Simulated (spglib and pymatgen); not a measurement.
Space group P-1 (No. 2); a = 5.662 Å, b = 6.294 Å, c = 11.964 Å, α = 92.99°, β = 96.63°, γ = 114.19°

```csv
atom,site,symmetry,x,y,z
Ca,2i,1,0.0397,0.7729,0.1026
H,2i,1,0.4379,0.5412,0.1958
H,2i,1,0.6865,0.0651,0.2055
H,2i,1,0.3550,0.2865,0.5175
H,2i,1,0.0288,0.7040,0.4883
H,2i,1,0.0547,0.1408,0.3026
H,2i,1,0.1422,0.1138,0.6933
P,2i,1,0.5308,0.2769,0.0972
P,2i,1,0.2647,0.6126,0.3729
O,2i,1,0.7612,0.3413,0.0329
O,2i,1,0.2544,0.1723,0.0335
O,2i,1,0.5942,0.5161,0.1726
O,2i,1,0.5204,0.0851,0.1814
O,2i,1,0.2224,0.6026,0.2442
O,2i,1,0.4289,0.2396,0.5873
O,2i,1,0.1215,0.7586,0.4210
O,2i,1,0.1760,0.3733,0.4192
O,2i,1,0.0663,0.0025,0.7478
```

Task: Expand the sites to the full conventional cell.

Result: 36 atoms, in fractional coordinates:

| atom | x | y | z |
|---|---|---|---|
| Ca | 0.0397 | 0.7729 | 0.1026 |
| Ca | 0.9603 | 0.2271 | 0.8974 |
| H | 0.4379 | 0.5412 | 0.1958 |
| H | 0.5621 | 0.4588 | 0.8042 |
| H | 0.3135 | 0.9349 | 0.7945 |
| H | 0.6865 | 0.0651 | 0.2055 |
| H | 0.3550 | 0.2865 | 0.5175 |
| H | 0.6450 | 0.7135 | 0.4825 |
| H | 0.0288 | 0.7040 | 0.4883 |
| H | 0.9712 | 0.2960 | 0.5117 |
| H | 0.0547 | 0.1408 | 0.3026 |
| H | 0.9453 | 0.8592 | 0.6974 |
| H | 0.1422 | 0.1138 | 0.6933 |
| H | 0.8578 | 0.8862 | 0.3067 |
| P | 0.4692 | 0.7231 | 0.9028 |
| P | 0.5308 | 0.2769 | 0.0972 |
| P | 0.2647 | 0.6126 | 0.3729 |
| P | 0.7353 | 0.3874 | 0.6271 |
| O | 0.2388 | 0.6587 | 0.9671 |
| O | 0.7612 | 0.3413 | 0.0329 |
| O | 0.2544 | 0.1723 | 0.0335 |
| O | 0.7456 | 0.8277 | 0.9665 |
| O | 0.4058 | 0.4839 | 0.8274 |
| O | 0.5942 | 0.5161 | 0.1726 |
| O | 0.4796 | 0.9149 | 0.8186 |
| O | 0.5204 | 0.0851 | 0.1814 |
| O | 0.2224 | 0.6026 | 0.2442 |
| O | 0.7776 | 0.3974 | 0.7558 |
| O | 0.4289 | 0.2396 | 0.5873 |
| O | 0.5711 | 0.7604 | 0.4127 |
| O | 0.1215 | 0.7586 | 0.4210 |
| O | 0.8785 | 0.2414 | 0.5790 |
| O | 0.1760 | 0.3733 | 0.4192 |
| O | 0.8240 | 0.6267 | 0.5808 |
| O | 0.0663 | 0.0025 | 0.7478 |
| O | 0.9337 | 0.9975 | 0.2522 |

Structure: Materials Project mp-706278, relaxed with DFT. Analysis: spglib and pymatgen, 0.01 Å.
